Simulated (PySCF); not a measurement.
Gas-phase reaction: In(CH₃)₃.NH₃ = InH + C + 4 H + (CH₃)₂NH

Energies from PySCF, thermal terms from the rigid-rotor harmonic-oscillator model, ideal gas at 1 bar. † marks an energy on the PBE0/def2-TZVP geometry and frequencies. MP2 and CCSD(T) freeze the core. Open shells (unrestricted): C (multiplicity 3, electronic degeneracy 9), H (multiplicity 2); the rest are closed-shell singlets. Spin-orbit splitting is ignored; it lowers the true energy and changes the entropy of C. B3LYP is the form with VWN-RPA correlation. In: scalar-relativistic def2 core potential, no spin-orbit coupling. Adducts (In(CH₃)₃.NH₃) have no counterpoise correction, and HF, PBE, BLYP, B3LYP and PBE0 lack dispersion. In(CH₃)₃.NH₃, InH: computed as isolated molecules; such fragments, hydroxides, amides, oligomers or adducts are transient or little studied in the gas. MP2 isn't extrapolated to the basis-set limit; its ΔH°(298 K) is 1717.7 kJ in def2-SVP and 1789.2 kJ in def2-TZVPP. CCSD(T) isn't extrapolated to the basis-set limit. The harmonic model lacks anharmonicity and excited electronic states, which grow with temperature; levels with a mode under 35 cm⁻¹ are left out. Internal rotation in (CH₃)₂NH is treated as a harmonic vibration of one conformer, which makes the entropy rough. Soft modes under 120 cm⁻¹ make the harmonic entropy rough for In(CH₃)₃.NH₃.

ΔH° and ΔS° at 298 K: B3LYP/def2-TZVP† 1742 kJ, 638 J/K; CCSD(T)/def2-SVP† 1704 kJ, 638 J/K; MP2/def2-SVP† 1718 kJ, 638 J/K; MP2/def2-TZVPP† 1789 kJ, 638 J/K; PBE/def2-TZVP† 1768 kJ, 638 J/K.

Question: With the heat capacities included, give log10 K (1 bar) at 1000, 1200, 1400, 1800, 2000 K from B3LYP/def2-TZVP†, CCSD(T)/def2-SVP†, MP2/def2-SVP†, MP2/def2-TZVPP†, PBE/def2-TZVP†.

Answer: 
```tsv
T (K)	B3LYP/def2-TZVP†	CCSD(T)/def2-SVP†	MP2/def2-SVP†	MP2/def2-TZVPP†	PBE/def2-TZVP†
1000	-57.2	-55.2	-55.9	-59.6	-58.5
1200	-41.9	-40.3	-40.9	-44.0	-43.0
1400	-31.0	-29.6	-30.1	-32.8	-32.0
1800	-16.5	-15.4	-15.8	-17.9	-17.3
2000	-11.5	-10.5	-10.8	-12.7	-12.2
```
